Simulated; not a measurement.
# How many bands does the GW gap of SiO (puckered monolayer (GeS type)) need?, part 2 of 2

Wanted: a G0W0 gap for SiO (puckered monolayer (GeS type)) that is converged in bands and cutoff, or an estimate of the limit.

G0W0 on PBE, plane waves, PAW; PAW set soft_1. Known limits of the many-body steps: not at the basis limit; coarse mesh for a sheet.

So far. Step 4 (643 empty bands, screening to 90 eV): Against the run with 4×6×1 mesh, 299 empty bands, screening to 54 eV, PAW set soft_1 files, the gap moves by +0.05 eV. Step 5 (Changing the k mesh: 2×4×1 mesh, 299 empty bands …): Against the run with 4×6×1 mesh, 299 empty bands, screening to 54 eV, PAW set soft_1 files, the gap moves by −0.22 eV.

## (6) Changing the k mesh: 2×2×1 mesh, 299 empty bands, screening to 54 eV, PAW set soft_1 files

input.yaml reads:

```yaml
crystal:
  lattice:
    - [4.5089660309, 0.0, 0.0]
    - [0.0, 2.6859207781, 0.0]
    - [0.0, 0.0, 27.4]
  atoms:
    - { symbol: Si, position: [0.1910117887, 0.0, 0.5381102152] }
    - { symbol: O, position: [0.4089882113, 0.5, 0.510104564] }
    - { symbol: Si, position: [0.6910117887, 0.5, 0.4618897848] }
    - { symbol: O, position: [-0.0910117887, 0.0, 0.489895436] }
  periodic: [true, true, false]
kpoints:
  mp_grid: { grid: [2, 2, 1] }
hamiltonian:
  xc: pbe
  pseudopotentials: { kind: paw, paw: { folder: soft_1 } }
scf:
  occupations: { method: fixed }
gw:
  n_empty_bands: 299
  ecut_chi: 54.0
  qp_bands: [v2, c2]
  qp_kpoints: band_edges
  screening: { model: contour_deformation }
```

Command:

```bash
> dft run input.yaml --threads 4 --pin off --max-ram 17510MiB --backend cpu --events-out ev --progress --plain --runs-dir out
```

Numbers of over 12 decimals in the logs are rounded to 6 here.

What it wrote:

```text
[...]
Crystal: 4 atoms, lattice volume = 331.834 Å³
Basis set: ecut = 420 eV, 6533 PW (Γ)
Bands: 14, of which v1, the nominal top of the filled ones, is band 10 counted from 1 (9 counted from 0)
Symmetry: 4 space group operations
[...]
k-points: 4
[...]
2    11     -2.5494    -6.4618    -3.7696   -10.3532  0.6600    -2.4263    -2.4276  root
     2    12     -2.5494    -6.4618    -3.7696   -10.3532  0.6600    -2.4263    -2.4276  root
     3     9     -5.7063   -15.7728     1.9050   -14.0891  0.6147    -5.4884    -5.4851  root
     3    10     -5.7063   -15.7728     1.9050   -14.0891  0.6147    -5.4884    -5.4851  root
     3    11     -3.3254    -9.4572    -3.4983   -12.9334  0.6133    -3.3475    -3.3476  root
     3    12     -3.3254    -9.4572    -3.4983   -12.9334  0.6133    -3.3475    -3.3476  root
[key lines of the parts left out:]
SCF converged after 8 iterations
Free energy (F): -2405.415827 eV
Fermi energy:    -5.324872 eV
```

Wall time 20 s (4 threads of Arm Neoverse V1, shared host); peak memory 1.7 GiB.

This step gave:

```yaml
bands_summed: 309
plane_waves_in_the_screening_matrix: 319
g0w0_gap_on_the_mesh: 1.801 eV
k_of_the_valence_top: 0, -0.5, 0
k_of_the_conduction_bottom: 0, -0.5, 0
starting_gap_on_the_mesh: 1.406 eV
least_direct_g0w0_gap_on_the_computed_points: 1.801 eV
```

Against the run with 2×4×1 mesh, 299 empty bands, screening to 54 eV, PAW set soft_1 files, the gap moves by −0.48 eV, while the start moved by −0.03 eV.

## (7) Changing the k mesh: 6×10×1 mesh, 299 empty bands, screening to 54 eV, PAW set soft_1 files

input.yaml: that of step 6 with these lines changed.

```diff
@@ -12,3 +12,3 @@
 kpoints:
-  mp_grid: { grid: [2, 2, 1] }
+  mp_grid: { grid: [6, 10, 1] }
 hamiltonian:
```

What it wrote:

```text
[...]
Crystal: 4 atoms, lattice volume = 331.834 Å³
Basis set: ecut = 420 eV, 6533 PW (Γ)
Bands: 14, of which v1, the nominal top of the filled ones, is band 10 counted from 1 (9 counted from 0)
Symmetry: 4 space group operations
[...]
k-points: 24 of 60 (time reversal used)
[...]
18    10     -7.8851   -17.6381     3.1741   -14.0161  0.5882    -8.3529    -8.3330  root ?
[...]
23     9     -5.8458   -15.4879     1.0318   -14.0751  0.6789    -6.2367    -6.2267  root
    23    10     -5.8458   -15.4879     1.0318   -14.0751  0.6789    -6.2367    -6.2267  root
    23    11     -3.4317    -9.6706    -2.6617   -13.0002  0.6896    -2.7257    -2.7638  root
    23    12     -3.4317    -9.6706    -2.6617   -13.0002  0.6896    -2.7257    -2.7638  root
[key lines of the parts left out:]
SCF converged after 8 iterations
Free energy (F): -2406.811136 eV
Fermi energy:    -5.472319 eV
```

Wall time 7 min (4 threads); peak memory 2.8 GiB; 27 min of CPU time.

This step gave:

```yaml
bands_summed: 309
plane_waves_in_the_screening_matrix: 319
g0w0_gap_on_the_mesh: 2.623 eV
k_of_the_valence_top: 0, -0.5, 0
k_of_the_conduction_bottom: 0, -0.5, 0
starting_gap_on_the_mesh: 1.460 eV
least_direct_g0w0_gap_on_the_computed_points: 2.623 eV
```

Against the run with 2×2×1 mesh, 299 empty bands, screening to 54 eV, PAW set soft_1 files, the gap moves by +0.82 eV, while the start moved by +0.05 eV.

## (8) The runs together

Times are wall times on 4 threads of Arm Neoverse V1, shared host, good to a factor of about two.

```tsv
mesh	files	frequency	bands summed	cutoff (eV)	start (eV)	G0W0 (eV)	time	host memory (GiB)
4×6×1	PAW set soft_1	contour deformation	115	27	1.455	2.421	31 s	1.00
4×6×1	PAW set soft_1	contour deformation	309	54	1.455	2.501	2.4 min	2.4
4×6×1	PAW set soft_1	contour deformation	653	90	1.455	2.549	11 min	6.4
2×4×1	PAW set soft_1	contour deformation	309	54	1.439	2.278	45 s	2.5
2×2×1	PAW set soft_1	contour deformation	309	54	1.406	1.801	20 s	1.7
6×10×1	PAW set soft_1	contour deformation	309	54	1.460	2.623	7 min	2.8
```

The parts of the quasiparticle energy at the two band edges (eV; QP = start + Σx + Σc − Vxc):

```tsv
run	edge	start	Σx	Σc	Vxc	Z	QP
115 bands	valence top	-5.47	-15.38	1.58	-13.66	0.68	-5.61
115 bands	conduction bottom	-4.01	-9.04	-2.80	-12.66	0.69	-3.19
309 bands	valence top	-5.47	-15.38	1.32	-13.66	0.67	-5.87
309 bands	conduction bottom	-4.01	-9.04	-2.97	-12.66	0.68	-3.37
653 bands	valence top	-5.47	-15.38	1.15	-13.66	0.66	-6.04
653 bands	conduction bottom	-4.01	-9.04	-3.10	-12.66	0.68	-3.49
```

## (9) What came out

```json
{
 "115 bands, 27 eV": "2.421 eV",
 "309 bands, 54 eV": "2.501 eV",
 "653 bands, 90 eV": "2.549 eV",
 "estimated limit in bands and cutoff": "2.59 eV",
 "mesh and start": "4×6×1, PBE"
}
```

A line in one over the bands through the two highest rungs gives 2.59 eV, +0.04 eV from the top rung; the pair below gives 2.55 eV, so the estimate is still climbing. The rungs stand 0.17 eV (115 bands), 0.09 eV (309 bands) and 0.04 eV (653 bands) from it. From 115 to 653 bands the gap moves by +0.13 eV while the time grows 21-fold. Σc changes by −0.43 eV at the valence top and −0.30 eV at the conduction bottom, so the levels themselves move more than the gap between them. On the 2×4×1 mesh in place of 4×6×1 the gap differs by −0.22 eV, of which −0.02 eV is already in the start. On the 2×2×1 mesh in place of 4×6×1 the gap differs by −0.70 eV, of which −0.05 eV is already in the start. On the 6×10×1 mesh in place of 4×6×1 the gap differs by +0.12 eV, of which +0.004 eV is already in the start. The cheapest rung within 0.1 eV of this estimate is that with 309 bands (2.4 min). The 4×6×1 mesh misses a band edge: over a band path and the mesh of a run apart the PBE gap is 1.41 eV, so the G0W0 gap over the zone may lie about 0.05 eV below its value on the mesh. The mesh in the plane is coarse for a sheet; gap and any exciton binding can still move on denser ones.

[Paths, hosts, dates, memory and timing lines, banners, echoed tables and standing remarks are left out of the program output.]

[Logs are printed without paths, hosts, clocks, repeated set-up lines and the standing remarks that a program may print on its own settings, such as how far it seeks lower states.]

[Runs of the session that timed out or met a known fault of the program may be left out.]

[Cells called generated may have been cut or substituted from an entry of the Crystallography Open Database or the Materials Project.]

[Hosts, paths, dates, database ids (printed as entryN), source tags and the programs' standing remarks are cut or masked in the printed files.]
